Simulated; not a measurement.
Unnamed-code run on the (101) slab of W (cut from a parent of space group no. 229; 6 atoms in the cell): self-consistent single point.

Method: PBE, PAW files (plane waves; the unnamed code).

```
W
1.0
    3.10533     0.00000     0.00000
    0.00000     4.39160     0.00000
    0.00000     0.00000    14.48350
W
6
Direct
  0.00000   0.75000   0.34522
  0.50000   0.25000   0.34522
  0.00000   0.25000   0.50000
  0.50000   0.75000   0.50000
  0.00000   0.75000   0.65478
  0.50000   0.25000   0.65478
```

Reference input (self-consistent single point, DFT, PBE, plane waves, PAW files): basis.ecutwfc = 420 eV; kpoints.mp_grid.grid = 9 6 1; hamiltonian.xc = pbe; hamiltonian.pseudopotentials = {kind: paw} (the program's default PAW files); scf.occupations.method = fermi_dirac; scf.occupations.width = 0.05 eV. This run's input differs from it in these lines:

Input for the unnamed code:
```diff
@@ -17,3 +17,3 @@
   mp_grid:
-    grid: [9, 6, 1]
+    grid: [10, 7, 1]
 hamiltonian:
@@ -26,3 +26,3 @@
     method: fermi_dirac
-    width: 0.05 eV
+    width: 0.3 eV
 output:
```

The program printed (abridged):

```
SCF iter   1: F=—  HF=-62313.238091 eV  |F-HF|=—  |Δ(HF+E_count)|=         —  Δρ=4.74e-2  dr2=1.69e1  ethr=3.10e-3  ⟨swp⟩=7.9  Hψ=6208  notcnv=0
all-band conjugate gradients solve this SCF's bands
preconditioner: auto → LDOS
SCF iter   2: F=—  HF=-62311.246199 eV  |F-HF|=—  |Δ(HF+E_count)|=    1.99e0  Δρ=2.76e-2  dr2=4.48e0  ethr=3.10e-3  ⟨swp⟩=3.1  Hψ=3503  notcnv=0
   [... lines left out ...]
SCF iter   6: F=—  HF=-62310.513928 eV  |F-HF|=—  |Δ(HF+E_count)|=   1.48e-4  Δρ=1.11e-4  dr2=6.28e-5  ethr=7.91e-7  ⟨swp⟩=2.7  Hψ=2125  notcnv=0
SCF iter   7: F=—  HF=-62310.513776 eV  |F-HF|=—  |Δ(HF+E_count)|=   1.51e-4  Δρ=2.78e-5  dr2=2.12e-6  ethr=7.48e-8  ⟨swp⟩=2.4  Hψ=2108  notcnv=0
SCF iter   8: F=—  HF=-62310.513778 eV  |F-HF|=—  |Δ(HF+E_count)|=   1.08e-6  Δρ=6.69e-6  dr2=1.20e-7  ethr=2.52e-9  ⟨swp⟩=3.5  Hψ=3131  notcnv=0
SCF iter   9: F=-62310.513778 eV  HF=-62310.513778 eV  |F-HF|=5.24e-10  |Δ(HF+E_count)|=   1.88e-8  Δρ=1.13e-6  dr2=3.86e-9  ethr=1.19e-10  ⟨swp⟩=9.2  Hψ=5484  notcnv=0
SCF 1 converged in 9 iterations: F = -62310.513778 eV  dr2 = 3.86e-9
Free energy (F): -62310.513778 eV
Internal energy: -62308.889708 eV  (E = F + TS)
E sigma→0 (E₀):  -62309.701743 eV
Entropy (-TS):   -1.624069 eV (-270.678 meV/atom)
Fermi energy:    8.320276 eV
--- Forces (eV/Å), atoms counted from 1 ---
  atom   1  W      0.00000000     0.00000000    -0.08171100
  atom   2  W      0.00000000     0.00000000    -0.08171100
  atom   3  W      0.00000000     0.00000000     0.00000000
  atom   4  W      0.00000000     0.00000000     0.00000000
  atom   5  W      0.00000000    -0.00000000     0.08171100
  atom   6  W      0.00000000     0.00000000     0.08171100
--- Stress (GPa, compression-positive) ---
       -0.239115       0.000000       0.000000
        0.000000       2.269577       0.000000
        0.000000       0.000000       0.591772
  P = ⅓ Tr σ = 0.8741 GPa (8.741 kbar)
  The stress holds the Pulay correction. Without it, at fixed plane waves, as pw.x and ABINIT print it: P = 0.8307 GPa
```

The run converged in 9 iterations. Against the reference run the free energy falls by 135 meV/atom and the largest force goes from 0.008 to 0.082 eV/Å.

The starting cell comes from a database of computed structures (which also holds hypothetical and non-ambient phases and stackings), without a prior relaxation at this level. The slab is cut from that crystal, and its faces are unrelaxed. Its lattice was rescaled in the plane by a random factor within 2.5 % of one. Spin-orbit coupling is off. Spin polarisation is off.
